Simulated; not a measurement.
**Nb2NOF MXene monolayer in a perpendicular field**

Aim: how the Nb2NOF MXene monolayer screens a field along its normal, and what the field does to its bands. A positive field points along +c.

Main program and level: unnamed code; plane-wave DFT, PBE-D3(BJ), built-in PAW (set soft_1); PAW set soft_1.

## 1. The starting structure

The cell holds 5 atoms: 1 F, 2 Nb, 1 N and 1 O. Its edges and angles: a = 3.079 Å, b = 3.079 Å, c = 40.227 Å, α = 90.0°, β = 90.0°, γ = 120.0°. Vacuum lies along c.

## 2. Relaxing the slab

The starting cell is a guess, so the in-plane lattice and the atoms are relaxed first, with the slab cut off from its images along the normal.

input.yaml

```yaml
crystal:
  lattice:
    - [3.079076, 0.0, 0.0]
    - [-1.539538, 2.6665580362, 0.0]
    - [0.0, 0.0, 40.2268703439]
  atoms:
    - { symbol: F, position: [0.3333333333, 0.6666666667, 0.4424903018] }
    - { symbol: Nb, position: [0.6666666667, 0.3333333333, 0.4676689242] }
    - { symbol: "N", position: [0.0, 0.0, 0.4978706611] }
    - { symbol: Nb, position: [0.3333333333, 0.6666666667, 0.5280723981] }
    - { symbol: O, position: [0.6666666667, 0.3333333333, 0.5575096982] }
  periodic: [true, true, false]
kpoints:
  mp_grid: { grid: [12, 12, 1] }
hamiltonian:
  xc: pbe
  dispersion: d3bj
  pseudopotentials: { kind: paw, paw: { folder: soft_1 } }
scf:
  occupations: { method: fermi_dirac, width: 0.05 }
  convergence: { dr2_threshold: 1.0e-09 }
relax:
  f_tol: 0.004
  max_steps: 90
  cell: {}
output:
  write_potential: true
  write_density: true
  volumetric_format: npy
```

On the command line:

```sh
dft run input.yaml --threads 2 --pin off --max-ram 3072MiB --backend cpu --events-out ev --progress --plain --runs-dir out
```

Numbers of over 12 decimals in the logs are rounded to 6 here.

Log:

```text
Warning: relax.cell: scf.convergence.dr2_threshold = 1e-9 eV is looser than the 2.33704557001e-10 eV advised for a relaxation that steers and ends on the stress (1e-10 eV for each atom of the cell: 5, times the square of relax.cell.stress_2d_tol = 0.05 N/m over 14.6 Å (the atoms' height at the walk's start and 5 Å past either face), 3.418e-2 GPa, over a crystal's default 0.05). What an SCF threshold leaves in a stress goes as its square root, and in the free energy as the threshold itself, and one threshold admits the most on a small cell: [figures from the program's tests cut] Set scf.convergence.dr2_threshold to 2.33704557001e-10 eV or tighter. [rest of the remark cut]
Engine: dft, x86_64-unknown-linux-gnu
Pseudopotentials: kind: paw
Pseudopotential: F, paw, valence charge 7, recommended cutoff 420 eV (normal), soft_1/F.paw
Pseudopotential: Nb, paw, valence charge 13, recommended cutoff 420 eV (normal), soft_1/Nb.paw
Pseudopotential: N, paw, valence charge 5, recommended cutoff 420 eV (normal), soft_1/N.paw
Pseudopotential: O, paw, valence charge 6, recommended cutoff 420 eV (normal), soft_1/O.paw
Functional definition: PBE
  parameter kappa = 0.804
  parameter beta = 0.066725
  exchange = pbe_x(kappa = kappa, mu = beta*pi^2/3)
  correlation = pbe_c(beta = beta)
Crystal: 5 atoms, lattice volume = 330.284 Å³
Basis set: ecut = 420 eV, 6423 PW (Γ), exchange–correlation on 48×48×540 points (8 copies of the dense FFT grid, shifted against one another)
Bands: 27, of which v1, the nominal top of the filled ones, is band 22 counted from 1 (21 counted from 0)
Symmetry: 6 space group operations
Space group: P3m1 (ITA 156), of the structure as read, at distance tolerance 6.9e-5 Å
k-points: 19 of 144 (time reversal used)
Non-local potential: F, projectors of the file, l = 0: 2, l = 1: 2, l = 2: 1
Non-local potential: Nb, projectors of the file, l = 0: 3, l = 1: 2, l = 2: 2, l = 3: 1
Non-local potential: N, projectors of the file, l = 0: 2, l = 1: 2, l = 2: 1
Non-local potential: O, projectors of the file, l = 0: 2, l = 1: 2, l = 2: 1
PAW form: soft (Blöchl's): semilocal exchange-correlation on the pseudo side does not see the compensation charge
PAW one-centre angular grid: F, 110 points (default); XC on 64 Gauss nodes
PAW one-centre angular grid: Nb, 590 points (default); XC on 64 Gauss nodes
PAW one-centre angular grid: N, 110 points (default); XC on 64 Gauss nodes
PAW one-centre angular grid: O, 110 points (default); XC on 64 Gauss nodes
Initial density: superposition of atomic densities (neutral atoms: chi_scale 0, normalization atom)
Initial wavefunctions: pseudopotential atomic-orbital guess
Functional: x = pbe(κ = 0.804, μ = 0.219515), c = pbe(β = 0.066725)
SCF iter   1: F=—  HF=-10875.930031 eV  |F-HF|=—  |Δ(HF+E_count)|=         —  Δρ=8.17e-2  dr2=3.79e1  ethr=3.10e-3  ⟨swp⟩=13.8  Hψ=3970  notcnv=0
preconditioner: auto → LDOS  [insulator: Δε(μ)=0.173 eV  Ē_g=11.816 eV  σ=0.050 eV  W_gap=0.61  n_scr=24 (ndim 8)  ℏωp=10.4 eV  f_vac=0.802  D(μ)=1.47/eV (n_scr^D=10)  ε∞_Penn≈1.8  β→1.0]
SCF iter   2: F=—  HF=-10874.629333 eV  |F-HF|=—  |Δ(HF+E_count)|=    1.30e0  Δρ=1.08e-1  dr2=1.96e2  ethr=3.10e-3  ⟨swp⟩=11.4  Hψ=2640  notcnv=0  defer=30  recentre
SCF iter   3: F=—  HF=-10869.194855 eV  |F-HF|=—  |Δ(HF+E_count)|=    5.43e0  Δρ=2.91e-2  dr2=9.75e0  ethr=3.10e-3  ⟨swp⟩=8.3  Hψ=2358  notcnv=0  defer=1
SCF iter   4: F=—  HF=-10868.593616 eV  |F-HF|=—  |Δ(HF+E_count)|=   6.01e-1  Δρ=1.05e-2  dr2=1.02e0  ethr=3.10e-3  ⟨swp⟩=5.9  Hψ=1656  notcnv=0
SCF iter   5: F=—  HF=-10868.300527 eV  |F-HF|=—  |Δ(HF+E_count)|=   2.93e-1  Δρ=2.39e-3  dr2=3.82e-1  ethr=2.31e-3  ⟨swp⟩=4.2  Hψ=1057  notcnv=0  defer=4
SCF iter   6: F=—  HF=-10868.170573 eV  |F-HF|=—  |Δ(HF+E_count)|=   1.30e-1  Δρ=2.98e-3  dr2=2.03e-1  ethr=8.69e-4  ⟨swp⟩=4.7  Hψ=912  notcnv=0  defer=5
SCF iter   7: F=—  HF=-10868.109261 eV  |F-HF|=—  |Δ(HF+E_count)|=   6.13e-2  Δρ=1.10e-3  dr2=2.43e-2  ethr=4.60e-4  ⟨swp⟩=5.5  Hψ=1026  notcnv=0  defer=10
SCF iter   8: F=—  HF=-10868.097467 eV  |F-HF|=—  |Δ(HF+E_count)|=   1.18e-2  Δρ=2.74e-4  dr2=1.94e-3  ethr=5.53e-5  ⟨swp⟩=5.3  Hψ=1207  notcnv=0  defer=9
SCF iter   9: F=—  HF=-10868.097436 eV  |F-HF|=—  |Δ(HF+E_count)|=   3.09e-5  Δρ=2.13e-4  dr2=2.34e-3  ethr=4.42e-6  ⟨swp⟩=4.8  Hψ=1293  notcnv=0  defer=3
SCF iter  10: F=—  HF=-10868.098293 eV  |F-HF|=—  |Δ(HF+E_count)|=   8.57e-4  Δρ=3.42e-4  dr2=5.63e-3  ethr=4.42e-6  ⟨swp⟩=4.7  Hψ=1181  notcnv=0  defer=3  recentre
SCF iter  11: F=—  HF=-10868.097218 eV  |F-HF|=—  |Δ(HF+E_count)|=   1.08e-3  Δρ=6.44e-5  dr2=2.19e-4  ethr=4.42e-6  ⟨swp⟩=4.0  Hψ=1117  notcnv=0  defer=1
SCF iter  12: F=—  HF=-10868.097197 eV  |F-HF|=—  |Δ(HF+E_count)|=   2.03e-5  Δρ=3.37e-5  dr2=2.16e-5  ethr=4.97e-7  ⟨swp⟩=2.7  Hψ=841  notcnv=0
SCF iter  13: F=—  HF=-10868.097163 eV  |F-HF|=—  |Δ(HF+E_count)|=   3.43e-5  Δρ=1.61e-5  dr2=1.19e-6  ethr=4.92e-8  ⟨swp⟩=2.9  Hψ=872  notcnv=0
SCF iter  14: F=—  HF=-10868.097211 eV  |F-HF|=—  |Δ(HF+E_count)|=   4.83e-5  Δρ=9.12e-6  dr2=2.67e-7  ethr=2.70e-9  ⟨swp⟩=4.1  Hψ=1309  notcnv=0
SCF iter  15: F=—  HF=-10868.097211 eV  |F-HF|=—  |Δ(HF+E_count)|=   1.75e-8  Δρ=3.76e-6  dr2=4.89e-8  ethr=6.07e-10  ⟨swp⟩=3.0  Hψ=870  notcnv=0
SCF iter  16: F=—  HF=-10868.097211 eV  |F-HF|=—  |Δ(HF+E_count)|=   5.44e-9  Δρ=7.97e-7  dr2=2.00e-9  ethr=1.11e-10  ⟨swp⟩=3.6  Hψ=1182  notcnv=0
SCF iter  17: F=-10868.097211 eV  HF=-10868.097211 eV  |F-HF|=1.63e-9  |Δ(HF+E_count)|=   2.12e-9  Δρ=3.62e-7  dr2=4.62e-10  ethr=2.27e-12  ⟨swp⟩=15.2  Hψ=4988  notcnv=0
SCF 1 converged in 17 iterations: F = -10868.097211 eV  dr2 = 4.62e-10
  greatest PAW one-centre occupation: 0.998 electrons in one spin orbital (limit 2), on the Nb atom at site 3 (counted from 0), in its partial waves of l = 0
relax step   1: F+E_penalty+E_count = -10868.09721134 eV  Δ(F+E_penalty+E_count) = +0.000e0 eV  max|allowed force component| = 7.074e0 eV/Å  Δτ_max = 0.0000 Å  P = +13.137 N/m  Ω = 330.284 Å³  fix = [c, alpha, beta]  reactions: c +0.000 N/m  (17 SCF iters, accepted)
Crystal: 5 atoms, lattice volume = 342.928 Å³
Basis set: ecut = 420 eV, 6627 PW (Γ), exchange–correlation on 48×48×540 points (8 copies of the dense FFT grid, shifted against one another)
Initial density: handed on by an earlier stage of this run
Initial wavefunctions: those handed on with the density
iter 1 solved again at ethr=1.50e-3 eV; its pass at ethr=3.10e-3 eV (dr2=6.62e-1 eV) is discarded
SCF iter   1: F=—  HF=-10869.529602 eV  |F-HF|=—  |Δ(HF+E_count)|=         —  Δρ=1.10e-2  dr2=6.59e-1  ethr=1.50e-3  ⟨swp⟩=1.7  Hψ=4424  notcnv=0
[...]
SCF 3 converged in 10 iterations: F = -10869.500328 eV  dr2 = 7.64e-10
relax step   3: F+E_penalty+E_count = -10869.50032773 eV  Δ(F+E_penalty+E_count) = -1.214e-1 eV  max|allowed force component| = 4.961e-1 eV/Å  Δτ_max = 0.1318 Å  P = +1.343 N/m  Ω = 340.116 Å³  energy of the carried Pulay correction = -3.306e-3 eV  fix = [c, alpha, beta]  reactions: c +0.000 N/m  (10 SCF iters, accepted)
[... from here on, the SCF cycles and remarks between the steps are left out ...]
relax step   4: F+E_penalty+E_count = -10869.50908637 eV  Δ(F+E_penalty+E_count) = -8.759e-3 eV  max|allowed force component| = 2.632e-1 eV/Å  Δτ_max = 0.0137 Å  P = +0.320 N/m  Ω = 342.518 Å³  energy of the carried Pulay correction = -4.098e-3 eV  fix = [c, alpha, beta]  reactions: c +0.000 N/m  (9 SCF iters, accepted)
relax step   5: F+E_penalty+E_count = -10869.51168165 eV  Δ(F+E_penalty+E_count) = -2.595e-3 eV  max|allowed force component| = 4.540e-2 eV/Å  Δτ_max = 0.0177 Å  P = +0.014 N/m  Ω = 343.481 Å³  energy of the carried Pulay correction = -4.415e-3 eV  fix = [c, alpha, beta]  reactions: c +0.000 N/m  (8 SCF iters, accepted)
relax step   6: F+E_penalty+E_count = -10869.51178496 eV  Δ(F+E_penalty+E_count) = -1.033e-4 eV  max|allowed force component| = 1.734e-2 eV/Å  Δτ_max = 0.0030 Å  P = +0.013 N/m  Ω = 343.338 Å³  energy of the carried Pulay correction = -4.368e-3 eV  fix = [c, alpha, beta]  reactions: c +0.000 N/m  (7 SCF iters, accepted)
relax step   7: F+E_penalty+E_count = -10869.51177659 eV  Δ(F+E_penalty+E_count) = +8.364e-6 eV  max|allowed force component| = 7.094e-4 eV/Å  Δτ_max = 0.0009 Å  P = -0.001 N/m  Ω = 343.403 Å³  energy of the carried Pulay correction = -4.389e-3 eV  fix = [c, alpha, beta]  reactions: c -0.000 N/m  (6 SCF iters, accepted)
relax step   8: F+E_penalty+E_count = -10869.51799203 eV  Δ(F+E_penalty+E_count) = -6.215e-3 eV  max|allowed force component| = 1.439e-3 eV/Å  Δτ_max = 0.0000 Å  P = +0.178 N/m  Ω = 343.403 Å³  fix = [c, alpha, beta]  reactions: c +0.000 N/m  stress off target by 1.78e-1 N/m on what of the cell is left free  SCF on the basis re-selected at this cell (its energy is not comparable with the rows above)  (6 SCF iters)
relax step   9: F+E_penalty+E_count = -10869.51790104 eV  Δ(F+E_penalty+E_count) = +9.099e-5 eV  max|allowed force component| = 4.310e-3 eV/Å  Δτ_max = 0.0014 Å  P = -0.017 N/m  Ω = 343.824 Å³  energy of the carried Pulay correction = -1.462e-4 eV  fix = [c, alpha, beta]  reactions: c -0.000 N/m  (7 SCF iters, accepted)
relax step  10: F+E_penalty+E_count = -10869.51790641 eV  Δ(F+E_penalty+E_count) = -5.370e-6 eV  max|allowed force component| = 1.017e-3 eV/Å  Δτ_max = 0.0003 Å  P = +0.004 N/m  Ω = 343.811 Å³  energy of the carried Pulay correction = -1.416e-4 eV  fix = [c, alpha, beta]  reactions: c +0.000 N/m  (5 SCF iters, accepted)
iter 1 solved again at ethr=1.17e-7 eV; its pass at ethr=3.10e-3 eV (dr2=5.13e-5 eV) is discarded
SCF iter   1: F=—  HF=-10869.517970 eV  |F-HF|=—  |Δ(HF+E_count)|=         —  Δρ=1.00e-5  dr2=1.11e-8  ethr=1.17e-7  ⟨swp⟩=7.6  Hψ=6909  notcnv=0
eigensolver tolerance schedule: the retry pair's looser diagonalisation over-reported the residual by 4615.31 of it (diagonalisation noise at 0.21 of the residual, at the tolerance the schedule requests for it); recorded, not acted on — ethr = c·dr2/N_el stays at c = 1.0e-1
SCF iter   2: F=—  HF=-10869.518023 eV  |F-HF|=—  |Δ(HF+E_count)|=   5.29e-5  Δρ=1.23e-6  dr2=6.63e-9  ethr=2.52e-11  ⟨swp⟩=6.0  Hψ=2137  notcnv=0
SCF iter   3: F=—  HF=-10869.518022 eV  |F-HF|=—  |Δ(HF+E_count)|=   9.11e-7  Δρ=9.59e-7  dr2=5.64e-9  ethr=1.51e-11  ⟨swp⟩=3.8  Hψ=1243  notcnv=0
SCF iter   4: F=-10869.518023 eV  HF=-10869.518023 eV  |F-HF|=1.72e-8  |Δ(HF+E_count)|=   8.99e-7  Δρ=2.28e-7  dr2=2.72e-10  ethr=2.27e-12  ⟨swp⟩=16.7  Hψ=5380  notcnv=0
SCF 11 converged in 4 iterations: F = -10869.518023 eV  dr2 = 2.72e-10
relax step  11: F+E_penalty+E_count = -10869.51802308 eV  Δ(F+E_penalty+E_count) = -1.167e-4 eV  max|allowed force component| = 1.006e-3 eV/Å  Δτ_max = 0.0000 Å  P = +0.005 N/m  Ω = 343.811 Å³  fix = [c, alpha, beta]  reactions: c +0.000 N/m  stress off target by 4.99e-3 N/m on what of the cell is left free  SCF on the basis re-selected at this cell (its energy is not comparable with the rows above)  (4 SCF iters)
basis re-selected at this cell: Δ(F+E_penalty+E_count) = -1.167e-4 eV, ΔP = +0.001 N/m vs the last step (what re-selecting the basis moved, of the pressure what is left beyond the Pulay correction that the steps carried, after the strain that the cell walked since its last selection, with what the two solves' SCF thresholds leave and, on support functions, any second-order correction that the steps lacked; it is no m [...]
WARN: The output density's exchange-correlation potential varies sharply where the density is thin. Do not read a vacuum level from v_tot or v_xc, or from such a field of the output density. On a cell that repeats whose density bears no net charge and no dipole along the vacuum's axis use v_es (v_loc + v_h of the components); under efield.dipole_correction with no amplitude use v_es + v_field, which holds any externa [...]
SCF converged after 4 iterations
Free energy (F): -10869.518023 eV
Harris-Foulkes:  -10869.518023 eV  (|F-HF|=1.72e-8)
Internal energy: -10869.507866 eV  (E = F + TS)
E sigma→0 (E₀):  -10869.512945 eV
Entropy (-TS):   -0.010157 eV (-2.031 meV/atom)
Fermi energy:    -5.005442 eV
--- Per-component energies (eV) ---
  E_band       = -1075.771207
  E_kinetic    = 1244.403535
  E_local      = -170105.540674  (includes V_loc(G=0)·N_el)
  E_nonlocal   = 361.960729
  E_hartree    = 84230.838960
  E_xc         = -540.896600
  E_vxc        = -668.729824  (∫ρ·V_xc dr)
  E_paw        = -6658.639998  (= ΣΔE_a)
  E_vpaw       = -369.546747  (= ΣTr[D̂ρ^β])
  E_aug_tail   = 0.002427  (compensation charges beyond the density's cutoff)
  E_ewald      = 80599.616737
  E_disp       = -1.252983  (pairwise vdW)
  E_smearing   = -0.010157  (= −TS)
  E_closure    = 0.000000  (closes the sum)
  Σ components = -10869.518023   (vs F -10869.518023, Δ=0.00e0)
--- Forces (eV/Å), atoms counted from 1 ---
  atom   1  F      0.00000000     0.00000000    -0.00076750
  atom   2  Nb     0.00000000    -0.00000000    -0.00092893
  atom   3  N      0.00000000     0.00000000     0.00021426
  atom   4  Nb     0.00000000    -0.00000000     0.00100628
  atom   5  O      0.00000000    -0.00000000     0.00047837
  max |Σ_I F_I| component: 2.49e-6 eV/Å
--- 2D stress c σ (N/m, compression-positive) ---
        0.004986      -0.000000      -0.000000
        0.000000       0.004986      -0.000000
       -0.000000      -0.000000       0.000000
  P = ½ c Tr σ = 0.0050 N/m
--- Band table (eV; the first three rows and the last of 19) ---
  k-point 0: bands = [... 18 lower, -9.5185, -9.4642, -6.4904, -6.4904, -5.3371, -3.8266, -3.8266, -3.7414, ... 1 higher]
  k-point 1: bands = [... 18 lower, -9.5911, -9.2269, -6.6037, -6.3519, -5.3735, -3.9923, -3.6996, -3.3868, ... 1 higher]
  k-point 2: bands = [... 18 lower, -9.7270, -9.1219, -6.8706, -5.9608, -5.4462, -3.9309, -3.4310, -3.1857, ... 1 higher]
  k-point 18: bands = [... 18 lower, -9.5760, -9.4985, -5.8848, -5.6484, -5.2194, -3.4714, -3.1282, -2.5731, ... 1 higher]
  the weakly bound empty levels are not read free of the cell's end (no_gap_told)
--- Relaxed structure (9 steps of the walk, 9 accepted, 2 SCFs on fresh bases) ---
  F+E_penalty+E_count = -10869.51802308 eV   max|allowed force component| = 1.006e-3 eV/Å   (the final SCF, on the basis selected at the relaxed cell)
  cell:  # Å, volume = 343.8110 Å³
    - [3.141496, 0, 0]
    - [-1.570748, 2.720615, 0]
    - [0, 0, 40.2268703439]
  atoms:
    - { symbol: F, position: [0.333333, 0.666667, 0.437672] }
    - { symbol: Nb, position: [0.666667, 0.333333, 0.472642] }
    - { symbol: N, position: [2.10206771125495e-18, 6.005907746467263e-19, 0.498946] }
    - { symbol: Nb, position: [0.333333, 0.666667, 0.529142] }
    - { symbol: O, position: [0.666667, 0.333333, 0.555209] }
```

Elapsed: 84 s, on 2 threads of Intel Xeon Platinum 8375C at 2.90GHz (Ice Lake), shared host; peak memory 0.82 GiB.

Relaxation path:

```tsv
step	energy less that of the first step (eV)	largest force component (eV/Å)	volume (Å³)
1	0.0000	7.0740	330.28
2	-1.2818	1.3528	342.93
3	-1.4031	0.4961	340.12
4	-1.4119	0.2632	342.52
5	-1.4145	0.0454	343.48
6	-1.4146	0.0173	343.34
7	-1.4146	0.0007	343.40
8*	-1.4208	0.0014	343.40
9	-1.4207	0.0043	343.82
10	-1.4207	0.0010	343.81
11*	-1.4208	0.0010	343.81
```

Relaxation steps marked * repeat the geometry before them on a plane-wave basis chosen anew for their cell, so energy and pressure can jump there.

The run keeps the 6 symmetry operations that it works with, so distortions that break them were not tested.

```tsv
cell as run	before	after	change
a (Å)	3.079	3.141	+2.0 %
b (Å)	3.079	3.141	+2.0 %
```

The atoms that moved most (Å, along periodic axes as changes of fractional coordinates times the final cell, across vacuum about the mean position):

```tsv
atom	dx	dy	dz	length
Nb2	0.000	0.000	0.200	0.200
F1	0.000	0.000	-0.194	0.194
O5	0.000	0.000	-0.093	0.093
N3	0.000	0.000	0.043	0.043
Nb4	0.000	0.000	0.043	0.043
```

The relaxed structure:

```xyz
5
Lattice="3.1415 0.0000 0.0000 -1.5707 2.7206 0.0000 0.0000 0.0000 40.2269" Properties=species:S:1:pos:R:3
F     0.0000    1.8137   17.6062
Nb    1.5707    0.9069   19.0129
N     0.0000    0.0000   20.0711
Nb    0.0000    1.8137   21.2857
O     1.5707    0.9069   22.3343
```

Numbers from this step:

| Item | Value |
| --- | --- |
| energy at zero smearing | -10869.5129 eV |

The lattice constant a goes from 3.079 to 3.141 Å.

(Continued in part 2 of 2.)

[Logs are printed without paths, hosts, clocks, repeated set-up lines and the standing remarks that a program may print on its own settings, such as how far it seeks lower states.]

[Hosts, paths, dates, database ids (printed as entryN), source tags and the programs' standing remarks are cut or masked in the printed files.]

[Maps of the electrostatic potential energy from the program leave out the sawtooth potential of an applied field or a dipole correction, so their vacuum need not be flat; planar profiles and work functions include it.]
